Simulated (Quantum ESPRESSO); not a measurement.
**AlFe3H: spin-resolved density of states**

Where do the states of the two spins of AlFe3H lie?

Program: Quantum ESPRESSO 7.5. Level of theory: PBE; plane waves with GBRV 1.5 PBE potentials, no spin-orbit coupling. Results are calculated unless marked as measured.

**1. Set-up**

Symmetry: Pm-3m, No. 221, cubic system. Conventional cell: a = 3.700 Å, b = 3.700 Å, c = 3.700 Å, α = 90.00°, β = 90.00°, γ = 90.00°. Nearest to Al lie 12 Fe at 2.62 Å. Fe has 2 H at 1.85 Å and 8 Fe at 2.62 Å and 4 Al at 2.62 Å nearest. Nearest to H lie 6 Fe at 1.85 Å. Farther neighbours are not listed.

The cell comes from Materials Project 2023-11-01, a database of computed structures, and need not be the stable phase.

**2. Ground-state run**

This state came out lowest in a comparison of starts that is told elsewhere.

pw.in

```
&CONTROL
  calculation = 'scf'
  prefix = 'pwscf'
  outdir = './tmp'
  pseudo_dir = './pseudo'
  disk_io = 'low'
/
&SYSTEM
  ibrav = 0
  celldm(1) = 8
  nat = 5
  ntyp = 3
  ecutwfc = 40
  ecutrho = 280
  nbnd = 44
  occupations = 'smearing'
  smearing = 'fd'
  degauss = 0.00734986
  nspin = 2
  starting_magnetization(1) = 0
  starting_magnetization(2) = 0.175
  starting_magnetization(3) = 0
/
&ELECTRONS
  conv_thr = 1d-08
  electron_maxstep = 150
  mixing_beta = 0.3
/
ATOMIC_SPECIES
Al     26.9815 al_pbe_v1.uspp.F.UPF
Fe     55.8450 fe_pbe_v1.5.uspp.F.UPF
H       1.0080 h_pbe_v1.4.uspp.F.UPF
CELL_PARAMETERS alat
   0.8738928693866    0.0000000000000    0.0000000000000
   0.0000000000000    0.8738928693866    0.0000000000000
   0.0000000000000    0.0000000000000    0.8738928693866
ATOMIC_POSITIONS crystal
Al      0.5000000000    0.5000000000    0.5000000000
Fe      0.5000000000    0.0000000000    0.0000000000
Fe      0.0000000000    0.5000000000    0.0000000000
Fe      0.0000000000    0.0000000000    0.5000000000
H       0.0000000000    0.0000000000    0.0000000000
K_POINTS automatic
8 8 8 0 0 0
```

Run with:

```sh
> OMP_NUM_THREADS=1 mpirun -n 2 pw.x -nk 2 -in pw.in > pw.out
```

The log of the run:

```text
Program PWSCF v.7.5 starts

     Message from routine setup:
     using ibrav=0 with symmetry is DISCOURAGED, use correct ibrav instead

     K-points division:     npool     =       2
     Subspace diagonalization in iterative solution of the eigenvalue problem:

     bravais-lattice index     =            0
     lattice parameter (alat)  =       8.0000  a.u.
     unit-cell volume          =     341.6997 (a.u.)^3
     number of atoms/cell      =            5
     number of atomic types    =            3
     number of electrons       =        52.00
     number of Kohn-Sham states=           44
     kinetic-energy cutoff     =      40.0000  Ry
     charge density cutoff     =     280.0000  Ry
     scf convergence threshold =      1.0E-08
     mixing beta               =       0.3000
     number of iterations used =            8  plain     mixing
     Exchange-correlation=  SLA  PW   PBX  PBC
                           (   1   4   3   4   0   0   0)

     celldm(1)=   8.000000  celldm(2)=   0.000000  celldm(3)=   0.000000
     celldm(4)=   0.000000  celldm(5)=   0.000000  celldm(6)=   0.000000

     crystal axes: (cart. coord. in units of alat)
               a(1) = (   0.873893   0.000000   0.000000 )
               a(2) = (   0.000000   0.873893   0.000000 )
               a(3) = (   0.000000   0.000000   0.873893 )

     reciprocal axes: (cart. coord. in units 2 pi/alat)
               b(1) = (  1.144305  0.000000  0.000000 )
               b(2) = (  0.000000  1.144305  0.000000 )
               b(3) = (  0.000000  0.000000  1.144305 )

     PseudoPot. # 1 for Al read from file:
     al_pbe_v1.uspp.F.UPF
     Pseudo is Ultrasoft + core correction, Zval =  3.0

     PseudoPot. # 2 for Fe read from file:
     fe_pbe_v1.5.uspp.F.UPF
     Pseudo is Ultrasoft + core correction, Zval = 16.0

     PseudoPot. # 3 for H  read from file:
     h_pbe_v1.4.uspp.F.UPF
     Pseudo is Ultrasoft, Zval =  1.0

     atomic species   valence    mass     pseudopotential
     Al                3.00    26.98150     Al( 1.00)
     Fe               16.00    55.84500     Fe( 1.00)
     H                 1.00     1.00800     H ( 1.00)

     Starting magnetic structure
     atomic species   magnetization
     Al              0.000
     Fe              0.175
     H               0.000

     48 Sym. Ops., with inversion, found

   Cartesian axes

     site n.     atom                  positions (alat units)
         1        Al     tau(   1) = (   0.4369464   0.4369464   0.4369464  )
         2        Fe     tau(   2) = (   0.4369464   0.0000000   0.0000000  )
         3        Fe     tau(   3) = (   0.0000000   0.4369464   0.0000000  )
         4        Fe     tau(   4) = (   0.0000000   0.0000000   0.4369464  )
         5        H      tau(   5) = (   0.0000000   0.0000000   0.0000000  )

     number of k points=    35  Fermi-Dirac smearing, width (Ry)=  0.0073
                       cart. coord. in units 2pi/alat
        k(    1) = (   0.0000000   0.0000000   0.0000000), wk =   0.0019531
        k(    2) = (   0.0000000   0.0000000   0.1430381), wk =   0.0117188
        k(    3) = (   0.0000000   0.0000000   0.2860763), wk =   0.0117188
        k(    4) = (   0.0000000   0.0000000   0.4291144), wk =   0.0117188
        k(    5) = (   0.0000000   0.0000000  -0.5721525), wk =   0.0058594
        [... 30 further k-points ...]

     Dense  grid:    27081 G-vectors     FFT dimensions: (  40,  40,  40)

     Smooth grid:    11753 G-vectors     FFT dimensions: (  30,  30,  30)

     Check: negative core charge=   -0.000044
     Generating pointlists ...
     new r_m :   0.2549 (alat units)  2.0392 (a.u.) for type    1
     new r_m :   0.1802 (alat units)  1.4419 (a.u.) for type    2
     new r_m :   0.1802 (alat units)  1.4419 (a.u.) for type    3

     Initial potential from superposition of free atoms

     starting charge      48.9975, renormalised to      52.0000
     Starting wfcs are   44 randomized atomic wfcs

     Self-consistent Calculation

     iteration #  1     ecut=    40.00 Ry     beta= 0.30
     Davidson diagonalization with overlap
     ethr =  1.00E-02,  avg # of iterations =  4.9

     total energy              =    -756.40782241 Ry
     estimated scf accuracy    <       9.39257369 Ry

     total magnetization       =     4.80 Bohr mag/cell
     absolute magnetization    =     5.18 Bohr mag/cell

     iteration #  2     ecut=    40.00 Ry     beta= 0.30
     Davidson diagonalization with overlap
     ethr =  1.00E-02,  avg # of iterations =  2.0

     total energy              =    -758.57733995 Ry
     estimated scf accuracy    <       2.81323721 Ry

     total magnetization       =     5.69 Bohr mag/cell
     absolute magnetization    =     6.07 Bohr mag/cell

     [... further iterations left out ...]

     iteration # 12     ecut=    40.00 Ry     beta= 0.30
     Davidson diagonalization with overlap
     ethr =  3.58E-10,  avg # of iterations =  1.1

     total energy              =    -758.97737960 Ry
     estimated scf accuracy    <       0.00000004 Ry

     total magnetization       =     6.23 Bohr mag/cell
     absolute magnetization    =     6.85 Bohr mag/cell

     iteration # 13     ecut=    40.00 Ry     beta= 0.30
     Davidson diagonalization with overlap
     ethr =  7.79E-11,  avg # of iterations =  1.5

     Magnetic moment per site  (integrated on atomic sphere of radius R)
     atom   1 (R=0.255)  charge=  1.4643  magn= -0.1209
     atom   2 (R=0.180)  charge= 12.8437  magn=  1.9501
     atom   3 (R=0.180)  charge= 12.8437  magn=  1.9501
     atom   4 (R=0.180)  charge= 12.8437  magn=  1.9501
     atom   5 (R=0.180)  charge=  1.2000  magn= -0.0147

     End of self-consistent calculation

     [... lines left out ...]
     the Fermi energy is    15.4308 ev

!    total energy              =    -758.97737969 Ry
     estimated scf accuracy    <          3.1E-10 Ry
     smearing contrib. (-TS)   =      -0.00880724 Ry
     internal energy E=F+TS    =    -758.96857245 Ry

     The total energy is F=E-TS. E is the sum of the following terms:
     one-electron contribution =    -445.47468033 Ry
     hartree contribution      =     249.07169295 Ry
     xc contribution           =     -92.83440509 Ry
     ewald contribution        =    -469.73117998 Ry

     total magnetization       =     6.23 Bohr mag/cell
     absolute magnetization    =     6.85 Bohr mag/cell

     convergence has been achieved in  13 iterations

=------------------------------------------------------------------------------=
   JOB DONE.
=------------------------------------------------------------------------------=
```

It took 46 s on 2 MPI ranks of Arm Neoverse V1, shared host; peak memory 0.3 GiB.

Spin moment in the atom's sphere by atom:

| atom | spin moment in the atom's sphere (μB) |
| --- | --- |
| Al1 | -0.12 |
| Fe2 | 1.95 |
| Fe3 | 1.95 |
| Fe4 | 1.95 |
| H5 | -0.01 |

Read from the output:

```
smearing term TS       : 0.1198 eV
magnetization          : 6.231 μB
absolute magnetization : 6.846 μB
final state            : ferromagnetic
```

**3. Post-processing**

projwfc.in

```
&PROJWFC
  prefix = 'pwscf'
  outdir = './tmp'
  filpdos = 'pdos'
  ngauss = 0
  degauss = 0.01
  DeltaE = 0.05
  Emin = 6.43
  Emax = 20.43
/
```

Run with:

```sh
> OMP_NUM_THREADS=1 mpirun -n 2 projwfc.x -nk 2 -in projwfc.in > projwfc.out
```

The log of the run:

```text
[banner, memory and clock lines left out]
Program PROJWFC v.7.5 starts

     [... lines left out ...]
     IMPORTANT: XC functional enforced from input :
     Exchange-correlation= PBE
                           (   1   4   3   4   0   0   0)
     Any further DFT definition will be discarded
     Please, verify this is what you really want

     G-vector sticks info

     Check: negative core charge=   -0.000044

     Gaussian broadening (read from input): ngauss,degauss=   0    0.010000

     Calling projwave ....

  Problem Sizes
  natomwfc =           44
  nbnd     =           44
  nkstot   =           70
  npwx     =         1492
  nkb      =           65

     Atomic states used for projection
     (read from pseudopotential files):

     state #   1: atom   1 (Al ), wfc  1 (l=0 m= 1)
     state #   2: atom   1 (Al ), wfc  2 (l=1 m= 1)
     state #   3: atom   1 (Al ), wfc  2 (l=1 m= 2)
     state #   4: atom   1 (Al ), wfc  2 (l=1 m= 3)
     state #   5: atom   2 (Fe ), wfc  1 (l=0 m= 1)
     state #   6: atom   2 (Fe ), wfc  2 (l=1 m= 1)
     state #   7: atom   2 (Fe ), wfc  2 (l=1 m= 2)
     state #   8: atom   2 (Fe ), wfc  2 (l=1 m= 3)
     state #   9: atom   2 (Fe ), wfc  3 (l=2 m= 1)
     state #  10: atom   2 (Fe ), wfc  3 (l=2 m= 2)
     state #  11: atom   2 (Fe ), wfc  3 (l=2 m= 3)
     state #  12: atom   2 (Fe ), wfc  3 (l=2 m= 4)
     state #  13: atom   2 (Fe ), wfc  3 (l=2 m= 5)
     state #  14: atom   2 (Fe ), wfc  4 (l=0 m= 1)
     state #  15: atom   2 (Fe ), wfc  5 (l=1 m= 1)
     state #  16: atom   2 (Fe ), wfc  5 (l=1 m= 2)
     state #  17: atom   2 (Fe ), wfc  5 (l=1 m= 3)
     state #  18: atom   3 (Fe ), wfc  1 (l=0 m= 1)
     state #  19: atom   3 (Fe ), wfc  2 (l=1 m= 1)
     state #  20: atom   3 (Fe ), wfc  2 (l=1 m= 2)
     state #  21: atom   3 (Fe ), wfc  2 (l=1 m= 3)
     state #  22: atom   3 (Fe ), wfc  3 (l=2 m= 1)
     state #  23: atom   3 (Fe ), wfc  3 (l=2 m= 2)
     state #  24: atom   3 (Fe ), wfc  3 (l=2 m= 3)
     state #  25: atom   3 (Fe ), wfc  3 (l=2 m= 4)
     state #  26: atom   3 (Fe ), wfc  3 (l=2 m= 5)
     state #  27: atom   3 (Fe ), wfc  4 (l=0 m= 1)
     state #  28: atom   3 (Fe ), wfc  5 (l=1 m= 1)
     state #  29: atom   3 (Fe ), wfc  5 (l=1 m= 2)
     state #  30: atom   3 (Fe ), wfc  5 (l=1 m= 3)
     state #  31: atom   4 (Fe ), wfc  1 (l=0 m= 1)
     state #  32: atom   4 (Fe ), wfc  2 (l=1 m= 1)
     state #  33: atom   4 (Fe ), wfc  2 (l=1 m= 2)
     state #  34: atom   4 (Fe ), wfc  2 (l=1 m= 3)
     state #  35: atom   4 (Fe ), wfc  3 (l=2 m= 1)
     state #  36: atom   4 (Fe ), wfc  3 (l=2 m= 2)
     state #  37: atom   4 (Fe ), wfc  3 (l=2 m= 3)
     state #  38: atom   4 (Fe ), wfc  3 (l=2 m= 4)
     state #  39: atom   4 (Fe ), wfc  3 (l=2 m= 5)
     state #  40: atom   4 (Fe ), wfc  4 (l=0 m= 1)
     state #  41: atom   4 (Fe ), wfc  5 (l=1 m= 1)
     state #  42: atom   4 (Fe ), wfc  5 (l=1 m= 2)
     state #  43: atom   4 (Fe ), wfc  5 (l=1 m= 3)
     state #  44: atom   5 (H  ), wfc  1 (l=0 m= 1)

 [... projections of the bands left out ...]

Lowdin Charges:

     Atom #   1: total charge =   2.3934, s =  0.6535, p =  1.7399, d =  0.0000,
                 spin up      =   1.0635, s =  0.3040,
                 spin up      =   1.0635, p =  0.7595, pz=  0.2532, px=  0.2532, py=  0.2532,
                 spin up      =   1.0635, d =  0.0000, dz2=  0.0000, dxz=  0.0000, dyz=  0.0000, dx2-y2=  0.0000, dxy=  0.0000,
                 spin down    =   1.3299, s =  0.3495,
                 spin down    =   1.3299, p =  0.9804, pz=  0.3268, px=  0.3268, py=  0.3268,
                 spin down    =   1.3299, d =  0.0000, dz2=  0.0000, dxz=  0.0000, dyz=  0.0000, dx2-y2=  0.0000, dxy=  0.0000,
                 polarization =  -0.2664, s = -0.0455, p = -0.2209, d =  0.0000,
     Atom #   2: total charge =  16.1655, s =  2.3887, p =  7.2832, d =  6.4936,
                 spin up      =   9.1781, s =  1.1890,
                 spin up      =   9.1781, p =  3.6206, pz=  1.2103, px=  1.2000, py=  1.2103,
                 spin up      =   9.1781, d =  4.3685, dz2=  0.8843, dxz=  0.8450, dyz=  0.9010, dx2-y2=  0.8932, dxy=  0.8450,
                 spin down    =   6.9874, s =  1.1997,
                 spin down    =   6.9874, p =  3.6626, pz=  1.2266, px=  1.2094, py=  1.2266,
                 spin down    =   6.9874, d =  2.1251, dz2=  0.4117, dxz=  0.5346, dyz=  0.3416, dx2-y2=  0.3026, dxy=  0.5346,
                 polarization =   2.1906, s = -0.0108, p = -0.0421, d =  2.2434,
     Atom #   3: total charge =  16.1655, s =  2.3887, p =  7.2832, d =  6.4936,
                 spin up      =   9.1781, s =  1.1890,
                 spin up      =   9.1781, p =  3.6206, pz=  1.2103, px=  1.2103, py=  1.2000,
                 spin up      =   9.1781, d =  4.3685, dz2=  0.8843, dxz=  0.9010, dyz=  0.8450, dx2-y2=  0.8932, dxy=  0.8450,
                 spin down    =   6.9874, s =  1.1997,
                 spin down    =   6.9874, p =  3.6626, pz=  1.2266, px=  1.2266, py=  1.2094,
                 spin down    =   6.9874, d =  2.1251, dz2=  0.4117, dxz=  0.3416, dyz=  0.5346, dx2-y2=  0.3026, dxy=  0.5346,
                 polarization =   2.1906, s = -0.0108, p = -0.0421, d =  2.2434,
     Atom #   4: total charge =  16.1655, s =  2.3887, p =  7.2832, d =  6.4936,
                 spin up      =   9.1781, s =  1.1890,
                 spin up      =   9.1781, p =  3.6206, pz=  1.2000, px=  1.2103, py=  1.2103,
                 spin up      =   9.1781, d =  4.3685, dz2=  0.8976, dxz=  0.8450, dyz=  0.8450, dx2-y2=  0.8799, dxy=  0.9010,
                 spin down    =   6.9874, s =  1.1997,
                 spin down    =   6.9874, p =  3.6626, pz=  1.2094, px=  1.2266, py=  1.2266,
                 spin down    =   6.9874, d =  2.1251, dz2=  0.2480, dxz=  0.5346, dyz=  0.5346, dx2-y2=  0.4663, dxy=  0.3416,
                 polarization =   2.1906, s = -0.0108, p = -0.0421, d =  2.2434,
     Atom #   5: total charge =   0.8150, s =  0.8150, p =  0.0000, d =  0.0000,
                 spin up      =   0.3856, s =  0.3856,
                 spin up      =   0.3856, p =  0.0000, pz=  0.0000, px=  0.0000, py=  0.0000,
                 spin up      =   0.3856, d =  0.0000, dz2=  0.0000, dxz=  0.0000, dyz=  0.0000, dx2-y2=  0.0000, dxy=  0.0000,
                 spin down    =   0.4293, s =  0.4293,
                 spin down    =   0.4293, p =  0.0000, pz=  0.0000, px=  0.0000, py=  0.0000,
                 spin down    =   0.4293, d =  0.0000, dz2=  0.0000, dxz=  0.0000, dyz=  0.0000, dx2-y2=  0.0000, dxy=  0.0000,
                 polarization =  -0.0437, s = -0.0437, p =  0.0000, d =  0.0000,
     Spilling Parameter:   0.0057
```

The job ended after 2 s (2 MPI ranks; peak memory 0.08 GiB).

The density of states has structure finer than the step of the table below, so its rows give means over 0.5 eV, whole bins alone (the curve runs from -9.00 to 5.05 eV). Peaks (eV: height): up -3.40: 4.74, -2.70: 5.02, -1.70: 7.32, 4.20: 1.47; down -2.30: 3.89, -0.90: 3.86, 0.80: 5.6, 2.35: 1.87; Al1 p up -4.90: 0.389, -3.70: 0.235, -3.30: 0.226, 4.15: 0.225; Al1 p down -4.30: 0.518, -3.30: 0.213, -2.35: 0.56, 2.45: 0.144; Fe2 d up -3.40: 1.31, -2.70: 1.5, -1.70: 2.31.

Gaussian broadening of 0.136 eV on the SCF mesh. The density of states by energy, zero at the Fermi level; means over each step; values in states/eV/cell:

| energy (eV) | up | down | Al1 p up | Al1 p down | Fe2 d up | Fe2 d down |
| --- | --- | --- | --- | --- | --- | --- |
| -8.5 | 0.378 | 0.368 | 0.0164 | 0.0236 | 0.0140 | 0.00807 |
| -8.0 | 0.262 | 0.315 | 0.00594 | 0.0111 | 0.0105 | 0.00719 |
| -7.5 | 0.561 | 0.247 | 0.0126 | 0.00412 | 0.0489 | 0.00416 |
| -7.0 | 0.788 | 0.774 | 0.0307 | 0.0186 | 0.0543 | 0.0425 |
| -6.5 | 0.642 | 0.778 | 0.0226 | 0.0295 | 0.0515 | 0.0380 |
| -6.0 | 0.155 | 0.358 | 0.00123 | 0.0106 | 0.0186 | 0.0196 |
| -5.5 | 0.184 | 0.0786 | 0.0525 | 2.9e-4 | 0.0273 | 0.00744 |
| -5.0 | 1.52 | 0.0770 | 0.336 | 0.0246 | 0.217 | 0.00416 |
| -4.5 | 1.52 | 1.02 | 0.214 | 0.321 | 0.293 | 0.0929 |
| -4.0 | 2.41 | 1.19 | 0.158 | 0.293 | 0.638 | 0.126 |
| -3.5 | 4.25 | 0.869 | 0.198 | 0.171 | 1.17 | 0.127 |
| -3.0 | 3.12 | 0.867 | 0.110 | 0.124 | 0.889 | 0.151 |
| -2.5 | 3.63 | 2.58 | 0.0579 | 0.368 | 1.10 | 0.549 |
| -2.0 | 5.40 | 3.30 | 0.0344 | 0.147 | 1.69 | 0.854 |
| -1.5 | 4.47 | 1.95 | 0.0263 | 0.0758 | 1.38 | 0.524 |
| -1.0 | 2.29 | 3.15 | 0.0169 | 0.0712 | 0.678 | 0.884 |
| -0.5 | 1.26 | 1.54 | 0.0186 | 0.0608 | 0.382 | 0.421 |
| 0.0 | 0.411 | 3.16 | 0.0437 | 0.0309 | 0.0916 | 0.958 |
| 0.5 | 1.03 | 5.13 | 0.122 | 0.0250 | 0.219 | 1.59 |
| 1.0 | 0.819 | 3.66 | 0.116 | 0.0108 | 0.141 | 1.13 |
| 1.5 | 0.462 | 1.64 | 0.0705 | 0.00553 | 0.0706 | 0.536 |
| 2.0 | 0.610 | 0.823 | 0.107 | 0.0510 | 0.0766 | 0.229 |
| 2.5 | 0.289 | 1.44 | 0.0504 | 0.117 | 0.0342 | 0.357 |
| 3.0 | 0.373 | 0.727 | 0.0597 | 0.0807 | 0.0386 | 0.146 |
| 3.5 | 0.747 | 0.455 | 0.110 | 0.0574 | 0.0687 | 0.0827 |
| 4.0 | 1.07 | 0.415 | 0.162 | 0.0538 | 0.0916 | 0.0625 |
| 4.5 | 0.698 | 0.690 | 0.109 | 0.0860 | 0.0581 | 0.0950 |

**4. Summary of results**

- state: ferromagnetic
- largest moment in a sphere: 1.95 μB

What this shows: Distinct peaks of the density of states (up) stand at -3.40, -2.70, -1.70, 0.75 and 4.20 eV; the one at -1.70 eV is strongest. These are Kohn–Sham states without spin–orbit coupling, on the mesh of the self-consistent run. Energies are free energies at an electronic temperature of 1160 K, which lowers moments and differences where the moments are itinerant.

[Logs and program files are shortened in this print: banners, set-up blocks, solver, clock and traceback lines can be left out without a mark of their own.]

[Logs are printed without paths, hosts, clocks, repeated set-up lines and the standing remarks that a program may print on its own settings, such as how far it seeks lower states.]

[Hosts, paths, dates, database ids (printed as entryN), source tags and the programs' standing remarks are cut or masked in the printed files.]

[Where a cell is said to come from a database of computed structures, the database is the Materials Project.]
